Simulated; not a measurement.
# Where F_i (7-fold void) puts its levels in the gap of KYBeF6 (P2_1/m)

Charge states of F_i (7-fold void) in KYBeF6 (P2_1/m), set against the band edges. Model: a cell of 36 host atoms with 1 F put in.

Main program and level: unnamed code; place-levels on PBEsol runs: charge-transition levels and formation energies with image-charge correction and potential alignment at the atomic sites; PAW set soft_1.

Most raw output is cut from this account.

## (1) The structure

The cell holds 37 atoms: 4 K, 4 Y, 4 Be and 25 F. Cell: a = 9.082 Å, b = 7.392 Å, c = 8.584 Å, α = 68.8°, β = 78.0°, γ = 61.8°. It derives from KYBeF6 (space group P2_1/m). Nearest the centre at fractional (0.473, 0.259, 0.277): F37 at 0.00 Å, F23 at 2.10 Å, F32 at 2.11 Å, F25 at 2.11 Å, Be11 at 2.11 Å, F18 at 2.19 Å, F15 at 2.19 Å, K3 at 2.36 Å.

Structure file:

```xyz
37
Lattice="-2.7217 5.7891 6.4473 3.6159 0.0000 6.4472 6.3376 5.7891 -0.0001" Properties=species:S:1:pos:R:3 pbc="T T T"
K    -0.1217    1.4473    1.3165
K     3.4942    7.2363    7.7638
K     3.7376    4.3418    5.1307
K     7.3536   10.1309   11.5780
Y     6.5630    7.2363    5.2898
Y     3.8413    7.2363   11.7371
Y     3.3906    4.3418    1.1574
Y     0.6689    4.3418    7.6047
Be    3.4083    1.4473    3.4621
Be    3.4083    7.2363    3.4621
Be    3.8236    4.3418    9.4324
Be    3.8236   10.1309    9.4324
F     3.7781    2.6959    2.6118
F     7.3940    8.4850    9.0590
F    -0.1622    3.0932    3.8355
F     3.4538    8.8822   10.2827
F     6.1755    5.5904    3.8354
F     3.4538    5.5904   10.2827
F     3.7781    5.9877    2.6118
F     1.0564    5.9877    9.0591
F     1.9148    1.4473    3.8043
F     5.5307    7.2363   10.2515
F     1.7011    4.3418    2.6430
F     5.3171   10.1309    9.0902
F     1.6872    2.8837    6.2204
F     1.6872    8.6728    6.2204
F     5.5446    2.9053    6.6741
F     5.5446    8.6944    6.6741
F     5.5446    5.7783    6.6741
F    -0.7930    5.7783    6.6742
F     8.0249    5.7999    6.2203
F     1.6872    5.7999    6.2204
F     4.2537    7.2363    4.7747
F     1.5320    7.2363   11.2221
F     5.6999    4.3418    1.6724
F     2.9782    4.3418    8.1197
F     1.4088    4.3418    4.7204
```

Screening for the image-charge correction: ε∞ = (2.20, 2.26, 2.20), ε0 = principal values (7.47, 8.84, 8.85), computed on the host (DFPT, PBEsol).

The cell's shortest repeat is 7.4 Å.

## (2) The runs of each charge state

A transition level is the Fermi level at which two charge states cost the same, so each charge needs its own total energy, at its own relaxed structure.

Random displacements of about 0.05 Å break the site symmetry at the start, so that the relaxation can reach a distorted minimum if there is one. Forces are taken at one point at (¼, ¼, ¼). The cell holds 1 electron more than the neutral one, with a uniform background that keeps it neutral on the whole.

The sampling was tested on the host first: at the k-points planned (1x1x1 shifted 0.25 0.25 0.25) its energy lies 0.001 eV an atom from the dense-mesh value, under the bound of 0.02 eV set for this test; that bounds the host's error, not the defect's.

One state's input; the others differ in charge, spin, start and seed, and in occupations where the table says so.

The input, qm1.relax/input.yaml:

```yaml
crystal:
  lattice:
    - [-2.72169322, 5.78907072, 6.44731557]
    - [3.61592694, 0.0, 6.44724055]
    - [6.33762016, 5.78907072, -7.502e-05]
  atoms:
    - { symbol: K, position: [0.19285469, 0.01134119, 0.05714531] }
    - { symbol: K, position: [0.69285469, 0.51134119, 0.55714531] }
    - { symbol: K, position: [0.30714531, 0.48865881, 0.44285469] }
    - { symbol: K, position: [0.80714531, 0.98865881, 0.94285469] }
    - { symbol: "Y", position: [0.34128135, 0.47919365, 0.90871865] }
    - { symbol: "Y", position: [0.84128135, 0.97919365, 0.40871865] }
    - { symbol: "Y", position: [0.15871865, 0.02080635, 0.59128135] }
    - { symbol: "Y", position: [0.65871865, 0.52080635, 0.09128135] }
    - { symbol: Be, position: [0.00929818, 0.52768997, 0.24070182] }
    - { symbol: Be, position: [0.50929818, 0.02768997, 0.74070182] }
    - { symbol: Be, position: [0.49070182, 0.97231003, 0.25929818] }
    - { symbol: Be, position: [0.99070182, 0.47231003, 0.75929818] }
    - { symbol: F, position: [0.0503429, 0.35476271, 0.41534602] }
    - { symbol: F, position: [0.5503429, 0.85476271, 0.91534602] }
    - { symbol: F, position: [0.4496571, 0.14523729, 0.08465398] }
    - { symbol: F, position: [0.9496571, 0.64523729, 0.58465398] }
    - { symbol: F, position: [0.16534602, 0.42954837, 0.8003429] }
    - { symbol: F, position: [0.66534602, 0.92954837, 0.3003429] }
    - { symbol: F, position: [0.33465398, 0.07045163, 0.6996571] }
    - { symbol: F, position: [0.83465398, 0.57045163, 0.1996571] }
    - { symbol: F, position: [0.14226381, 0.44779831, 0.10773619] }
    - { symbol: F, position: [0.64226381, 0.94779831, 0.60773619] }
    - { symbol: F, position: [0.35773619, 0.05220169, 0.39226381] }
    - { symbol: F, position: [0.85773619, 0.55220169, 0.89226381] }
    - { symbol: F, position: [0.39119025, 0.57361574, 0.10694632] }
    - { symbol: F, position: [0.89119025, 0.07361574, 0.60694632] }
    - { symbol: F, position: [0.10880975, 0.92638426, 0.39305368] }
    - { symbol: F, position: [0.60880975, 0.42638426, 0.89305368] }
    - { symbol: F, position: [0.35694632, 0.67824769, 0.64119025] }
    - { symbol: F, position: [0.85694632, 0.17824769, 0.14119025] }
    - { symbol: F, position: [0.14305368, 0.82175231, 0.85880975] }
    - { symbol: F, position: [0.64305368, 0.32175231, 0.35880975] }
    - { symbol: F, position: [0.50068094, 0.23990916, 0.74931906] }
    - { symbol: F, position: [1.00068094, 0.73990916, 0.24931906] }
    - { symbol: F, position: [-0.00068094, 0.26009084, 0.75068094] }
    - { symbol: F, position: [0.49931906, 0.76009084, 0.25068094] }
  supercell: [1, 1, 1]
  defects:
    - { interstitial: { symbol: F, position: [0.472721, 0.259433, 0.277279] } }
total_charge: -1
basis:
  ecutwfc: 420
  xc_grid: 2
hamiltonian:
  xc: pbesol
  pseudopotentials: { kind: paw, paw: { folder: soft_1 }, xc_functional: pbe }
kpoints:
  mp_grid: { grid: [1, 1, 1], shift: [0.25, 0.25, 0.25] }
scf:
  occupations: { method: fixed }
  max_iter: 100
output:
  forces: true
  charged_corrections:
    epsilon: [2.2, 2.26, 2.2]
    static_epsilon: [[7.71, 0.0, 0.52], [0.0, 8.84, 0.0], [0.52, 0.0, 8.61]]
relax:
  f_tol: 0.02
  max_steps: 80
  random_displacement: { amplitude: 0.05, seed: 2133 }
checkpoint:
  write: "../qm1.relax.run"
  compress: false
  write_wavefunctions: true
  write_every: 100000
```

Started as:

```
> dft run input.yaml --threads 8 --pin off --max-ram 15073MiB --backend cpu --events-out ev --progress --plain --runs-dir out
```

Defect states can disperse in a cell of this size, so the energy is taken again at a 2×2×2 shifted mesh, on the relaxed structure.

The run of this state that the levels use, under PBEsol:

The input, qm1.point/input.yaml:

```yaml
crystal:
  checkpoint: "../qm1.relax.run"
  host: checkpoint
total_charge: -1
basis:
  ecutwfc: 420
  xc_grid: 2
hamiltonian:
  xc: pbesol
  pseudopotentials: { kind: paw, paw: { folder: soft_1 }, xc_functional: pbe }
kpoints:
  mp_grid: { grid: [2, 2, 2], shift: [0.5, 0.5, 0.5] }
scf:
  occupations: { method: fermi_dirac, width: 0.01 }
  max_iter: 100
output:
  forces: true
  eigenvalues: true
  charged_corrections:
    epsilon: [2.2, 2.26, 2.2]
    static_epsilon: [[7.71, 0.0, 0.52], [0.0, 8.84, 0.0], [0.52, 0.0, 8.61]]
    defect_position: [0.472721, 0.259433, 0.277279]
  eigenstates: { localisation: true }
  populations: true
  band_densities: [{ bands: [v1, v1] }, { bands: [c1, c1] }]
  write_density: true
  write_potential: true
  volumetric_format: npy
checkpoint:
  read: "../qm1.relax.run"
  write: "../qm1.point.run"
  compress: false
  write_wavefunctions: false
  write_every: 100000
```

Relaxations under PBEsol at one point at (¼, ¼, ¼); times on 8 threads of Arm Neoverse N1, shared host:

```tsv
charge	moment (μB)	occupations	outcome	steps	largest displacement against the far atoms (Å)	time
−1	0	fixed	converged	12	1.22	37 s
0	1	fixed	converged	21	1.17	2.3 min
+1	0	fixed	not converged	2	-	36 s
+1	0	fermi-dirac	converged	22	0.64	1.7 min
+1	2	fixed	converged	12	0.60	99 s
```

Single points under PBEsol at a 2×2×2 shifted mesh; times on 8 threads of Arm Neoverse N1, shared host:

```tsv
charge	moment (μB)	occupations	outcome	time
−1	0	fermi-dirac	converged	16 s
0	1	fermi-dirac	converged	36 s
+1	0	fermi-dirac	converged	17 s
+1	2	fermi-dirac	converged	46 s
```

Distances (Å) from F37 to the nearest atoms after relaxation with PBEsol:

```tsv
charge	moment (μB)	1.	2.	3.	4.	5.	6.
−1	0	Y 2.23	Y 2.34	F 2.37	F 2.51	F 2.56	F 2.60
0	1	F 1.93	Y 2.38	Y 2.45	F 2.54	K 2.59	F 2.59
+1	0	F 1.69	F 1.75	Be 2.40	F 2.49	F 2.54	F 2.56
+1	2	F 2.02	F 2.05	F 2.36	F 2.37	Y 2.46	Be 2.53
```

## (3) Placing the levels, PBEsol, a 2×2×2 shifted mesh

A charged cell interacts with its images and the background, and its potential has another zero than the host's. place-levels removes the first by a point-charge model, screened by the static dielectric constant since the ions have relaxed around the charge, and the second by comparing potentials at atoms far from the defect.

The host is a run of the defect-free crystal in the same cutoffs, grids and k-points, so that basis and sampling errors cancel in part in the differences. Its band edges come from a run of the primitive cell that searches the zone for them. Chemical potentials are energies per atom of F (F2 molecule), run with the same functional and cutoff.

The input, levels.point.yaml:

```yaml
host:
  run: host.point.run
  levels_from: { run: edges.point.run }
states: [qm1.point.run, q0_M1.point.run, qp1.point.run, qp1_M2.point.run]
geometry_from:
  qm1.point.run: qm1.relax.run
  q0_M1.point.run: q0_M1.relax.run
  qp1.point.run: qp1.relax_smeared.run
  qp1_M2.point.run: qp1_M2.relax.run
  host.point.run: host.relax.run
chemical_potentials:
  F:
    energy: -797.650638
    dataset: "<sha256 of the dataset>"
epsilon: [2.2, 2.26, 2.2]
static_epsilon:
  - [7.71, 0.0, 0.52]
  - [0.0, 8.84, 0.0]
  - [0.52, 0.0, 8.61]
vertical:
  - { from: qm1.point.run, to: qm1.point_neutral.run }
  - { from: qp1.point.run, to: qp1.point_neutral.run }
  - { from: qp1_M2.point.run, to: qp1_M2.point_neutral.run }
```

Started as:

```
> dft place-levels levels.point.yaml -- --threads 8 --pin off --max-ram 15073MiB
```

The job ended after 0.59 s (8 threads of Arm Neoverse N1, shared host).

Under PBEsol the gap is 7.48 eV, (+1/0) -0.15 (outside the gap) (with band filling), (0/−1) 0.88 eV.

Levels between the charges placed, in eV above the valence top:

```tsv
	gap (eV)	(+1/0)	(0/−1)
PBEsol	7.48	-0.15	0.88
```

Corrections by state:

```tsv
charge	moment (μB)	image terms and alignment (eV)	band filling (eV)	ε used	over the lowest of its charge, as the program ranks them, band filling apart (eV)
+1	2.0	0.385	-0.104	principal values (7.47, 8.84, 8.85)	0.000
0	1.0	0.000	-	-	0.000
−1	0.0	0.008	-	principal values (7.47, 8.84, 8.85)	0.000
+1	0.0	0.469	-	principal values (7.47, 8.84, 8.85)	0.075
```

The charged structures listed were also run neutral, and place-levels reads from each pair, by the potential or the spins, how wide the charge is by which they differ; that can be the carrier of either run.

```tsv
charge	rms radius (Å)	spread where it is widest against the cell (Å)	wide from (Å)	reading
+1	2.6	1.68	1.07	wide
−1	3.4	1.75	1.07	wide
```

The neutral runs of these pairs need not share the spin of the lowest neutral state, and very wide values only mean spread over the cell.

From the program's caveats on the states, each cut to its opening words:

- charge +1 (2 μB), −1: it parts from the run at its places by a charge that spreads by about 1.7 Å along one vector (1.1 Å or more is wide), by its potential at epsilon [2.2, 2.26, [...]
- charge +1 (2 μB): a band-filling correction moves a carrier to the host's band edge, which changes its energy by -0.104 eV
- charge +1 (2 μB): the far atoms show a dipole or second moment of the defect's charge, for which the correction takes or leaves out 0.537 eV: further moments aren't read, and [...]
- charge +1 (2 μB): its displacements don't fall off away from the defect: farther atoms stand 0.039 Å off the host's places
- charge 0 (1 μB): its alignment with the host at atomic sites is doubtful: a part of the defect, F at [0.3698, 0.7037, 0.0199], stands 3.04 Å off the defect's place or the [...]
- charge 0 (1 μB): its alignment with the host at atomic sites is doubtful: the mean over the far sites moves by +0.1446 eV from their farther parts to their nearer, more than [...]
- charge −1: its alignment with the host at atomic sites is doubtful: a part of the defect, F at [0.7606, 0.3398, 0.3699], stands 3.24 Å off the defect's place or the [...]
- charge −1: its alignment with the host at atomic sites is doubtful: the mean over the far sites moves by +0.1298 eV from their farther parts to their nearer, more than [...]
- charge −1: the far atoms show a dipole or second moment of the defect's charge, for which the correction takes or leaves out 0.333 eV: further moments aren't read, and [...]
- charge +1: it parts from the run at its places by a charge that spreads by about 2.1 Å along one vector (1.1 Å or more is wide), by its potential at epsilon [2.2, 2.26, [...]
- charge +1: its alignment with the host at atomic sites is doubtful: the mean over the far sites moves by +0.0612 eV from their farther parts to their nearer, more than [...]

Chemical potentials of the elements' reference phases, run alike. Formation energies (elemental references), with the Fermi level at the valence top and at the conduction bottom (gap 7.48 eV):

```tsv
charge	at valence top (eV)	at conduction bottom (eV)	correction included (eV)
+1	0.87	8.35	0.28
0	0.71	0.71	0.00
−1	1.59	-5.89	0.01
```

```csv
Fermi level (eV),lowest formation energy (eV)
0.00,0.71
0.68,0.71
1.36,0.24
2.04,-0.44
2.72,-1.12
3.40,-1.80
4.08,-2.49
4.76,-3.17
5.44,-3.85
6.12,-4.53
6.80,-5.21
7.48,-5.89
```

## (4) place-levels, PBEsol, k-mesh 1x1x1 Gamma

The energy is taken again at the zone centre alone, on the same structure.

The input, qm1.s0/input.yaml:

```yaml
crystal:
  checkpoint: "../qm1.relax.run"
  host: checkpoint
total_charge: -1
basis:
  ecutwfc: 420
  xc_grid: 2
hamiltonian:
  xc: pbesol
  pseudopotentials: { kind: paw, paw: { folder: soft_1 }, xc_functional: pbe }
kpoints:
  mp_grid: { grid: [1, 1, 1] }
scf:
  occupations: { method: fermi_dirac, width: 0.01 }
  max_iter: 100
output:
  forces: true
  eigenvalues: true
  charged_corrections:
    epsilon: [2.2, 2.26, 2.2]
    static_epsilon: [[7.71, 0.0, 0.52], [0.0, 8.84, 0.0], [0.52, 0.0, 8.61]]
    defect_position: [0.472721, 0.259433, 0.277279]
checkpoint:
  read: "../qm1.relax.run"
  write: "../qm1.s0.run"
  compress: false
  write_wavefunctions: false
  write_every: 100000
```

Elapsed: 3.1 s, on 8 threads; peak memory 0.62 GiB.

The input, levels.s0.yaml:

```yaml
host:
  run: host.s0.run
  levels_from: { run: edges.s0.run }
states: [qm1.s0.run, q0_M1.s0.run, qp1.s0.run, qp1_M2.s0.run]
geometry_from:
  qm1.s0.run: qm1.relax.run
  q0_M1.s0.run: q0_M1.relax.run
  qp1.s0.run: qp1.relax_smeared.run
  qp1_M2.s0.run: qp1_M2.relax.run
  host.s0.run: host.relax.run
chemical_potentials:
  F:
    energy: -797.650638
    dataset: "<sha256 of the dataset>"
```

Started as:

```
> dft place-levels levels.s0.yaml -- --threads 8 --pin off --max-ram 15073MiB
```

The job ended after 0.33 s (8 threads).

Under PBEsol the gap is 7.48 eV, (+1/0) -0.30 (outside the gap), (0/−1) 0.89 eV; the stage before (PBEsol, at other k-points) gave a gap of 7.48 eV and levels within 0.15 eV of these.

## (5) Placing the levels, PBEsol, k-mesh 1x1x1 quarter point

The energy is taken again at one point at (¼, ¼, ¼), on the same structure.

qm1.s1/input.yaml, as its differences from qm1.s0/input.yaml of step 4:

```diff
@@ -11,3 +11,3 @@
 kpoints:
-  mp_grid: { grid: [1, 1, 1] }
+  mp_grid: { grid: [1, 1, 1], shift: [0.25, 0.25, 0.25] }
 scf:
@@ -24,3 +24,3 @@
   read: "../qm1.relax.run"
-  write: "../qm1.s0.run"
+  write: "../qm1.s1.run"
   compress: false
```

The job ended after 3.3 s (8 threads; peak memory 0.78 GiB).

The input, levels.s1.yaml:

```yaml
host:
  run: host.s1.run
  levels_from: { run: edges.s1.run }
states: [qm1.s1.run, q0_M1.s1.run, qp1.s1.run, qp1_M2.s1.run]
geometry_from:
  qm1.s1.run: qm1.relax.run
  q0_M1.s1.run: q0_M1.relax.run
  qp1.s1.run: qp1.relax_smeared.run
  qp1_M2.s1.run: qp1_M2.relax.run
  host.s1.run: host.relax.run
chemical_potentials:
  F:
    energy: -797.650638
    dataset: "<sha256 of the dataset>"
```

Started as:

```
> dft place-levels levels.s1.yaml -- --threads 8 --pin off --max-ram 15073MiB
```

Wall time 0.33 s (8 threads).

Under PBEsol the gap is 7.48 eV, (+1/0) -0.16 (outside the gap) (with band filling), (0/−1) 0.88 eV; the stage before (PBEsol, at other k-points) gave a gap of 7.48 eV and levels within 0.14 eV of these.

(Part 1 of 2 ends here.)

[Logs are printed without paths, hosts, clocks, repeated set-up lines and the standing remarks that a program may print on its own settings, such as how far it seeks lower states.]

[Hosts, paths, dates, database ids (printed as entryN), source tags and the programs' standing remarks are cut or masked in the printed files.]

[Where a table of states has a column of steps, it counts the stored structures, which are thinned; the runs took as many ionic steps or more.]

[A defect's name tells the site on which it was built; relaxed atoms can leave that site.]

[For some hosts the program warned that the k-mesh of the response run may be too coarse for force constants and the static dielectric constant; such warnings are not shown here.]
